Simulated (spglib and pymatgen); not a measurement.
Ba2GaSbS5: one structure

The cell below is in an arbitrary setting: basis, origin, orientation and order of atoms are not standard.

```xyz
36
Lattice="13.8888 2.1717 -5.9533 8.5165 8.5477 -2.6404 12.2340 7.3926 5.6110" Properties=species:S:1:pos:R:3 pbc="T T T"
Ba    12.3657     8.0196     0.5118
Ba    21.4616    10.0721    -0.8365
Ba    18.7040    13.3449     0.8640
Ba    18.2873     9.4858    -4.5325
Ba    23.4969    13.4641    -3.7409
Ba    26.6712    14.0503    -0.0450
Ba    15.3971     8.7755     4.2959
Ba     7.1561     4.0414    -0.2797
Ga    30.1088    14.8773    -1.9745
Ga    11.1769     4.2031     0.0168
Ga    14.8496     8.6589    -2.6030
Ga    25.2651    10.7854    -1.9539
S     19.6062     7.4320     0.1391
S     15.6790     3.8701    -4.1896
S     18.3733    11.1614    -1.7052
S     14.7061    10.0840    -0.7629
S     24.4404    11.5269     0.0974
S      9.8719     5.9892    -0.7212
S     20.9226     7.8378    -3.3227
S     26.5851    12.3748    -2.8723
S     17.7539     6.3769    -5.6495
S     20.7629    11.1184     2.2525
S     16.3636    11.2805     2.1388
S     21.1978    15.3753     2.0970
S     21.3153    13.3922    -1.2280
S     15.5193     7.1507     1.3856
S     31.8314    16.3416    -1.9994
S     23.6432    10.1440    -3.3495
S     13.1270     7.1945    -2.5781
S     12.0015     3.4616    -2.0345
S     14.9705     9.7667    -4.5390
S     16.8358     7.5564    -2.0762
Sb    22.2505    10.9241    -7.1093
Sb    16.7668     8.8612     0.1165
Sb    10.4740     5.2195    -3.0792
Sb    28.1917    14.6750    -4.6939
```

Question: Find the space group, the conventional cell and the occupied Wyckoff positions.

Answer: Orthorhombic, point group mmm, Pearson symbol oP36; the primitive cell holds 36 atoms. Sites, in one of the equivalent choices of origin:

Space group Pnma (No. 62); a = 12.352 Å, b = 8.972 Å, c = 9.124 Å, α = 90.00°, β = 90.00°, γ = 90.00°

```tsv
atom	site	symmetry	x	y	z
Ba	8d	1	0.3230	0.0067	0.3780
Ga	4c	.m.	0.0947	0.2500	0.1713
Sb	4c	.m.	0.0234	0.2500	0.5236
S	8d	1	0.0547	0.0518	0.3275
S	4c	.m.	0.2108	0.2500	0.6175
S	4c	.m.	0.2733	0.2500	0.1171
S	4c	.m.	0.0077	0.7500	0.0306
```

The structure is the DFT-relaxed one (GGA, GGA+U or r2SCAN) of Materials Project entry mp-1203806. Analysis: spglib and pymatgen, 0.01 Å.
